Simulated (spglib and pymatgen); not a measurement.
Simulated powder pattern, Cu Kα1, λ = 1.54056 Å (kinematic, ideal powder, no thermal factors, no anomalous dispersion; the 14 strongest lines at most, above 1 %, up to 2θ = 90°):

| 2θ (°) | I/Imax (%) |
|---|---|
| 20.13 | 13 |
| 33.16 | 20 |
| 39.10 | 100 |
| 40.92 | 48 |
| 47.61 | 8.7 |
| 52.18 | 3.6 |
| 59.25 | 7.6 |
| 63.24 | 33 |
| 69.61 | 30 |
| 73.30 | 2.8 |
| 79.31 | 3.3 |
| 82.85 | 12 |
| 84.02 | 20 |
| 88.70 | 2.2 |

Question: Pick the candidate that matches the pattern.
A) EuIr2, Fd-3m, origin choice 1 (No. 227), a = b = c = 7.6341 Å, α = β = γ = 90.00°
B) IrO2, P4₂/mnm (No. 136), a = b = 4.5053 Å, c = 3.1767 Å, α = β = γ = 90.00°
C) P2Ir, P2₁/c (No. 14), a = 5.7723 Å, b = 5.8067 Å, c = 5.8725 Å, α = γ = 90.00°, β = 111.25°
D) EuS, Fm-3m (No. 225), a = b = c = 5.8825 Å, α = β = γ = 90.00°

Answer: A, EuIr2, Fd-3m, origin choice 1 (No. 227), a = b = c = 7.6341 Å, α = β = γ = 90.00°

Other candidates: IrO2, DFT-relaxed, Materials Project mp-2723; EuS, DFT-relaxed, Materials Project mp-20587; P2Ir, DFT-relaxed, Materials Project mp-10155.

The structure is the DFT-relaxed one (GGA, GGA+U or r2SCAN) of Materials Project entry mp-995. By spglib and pymatgen, symprec 0.01 Å.
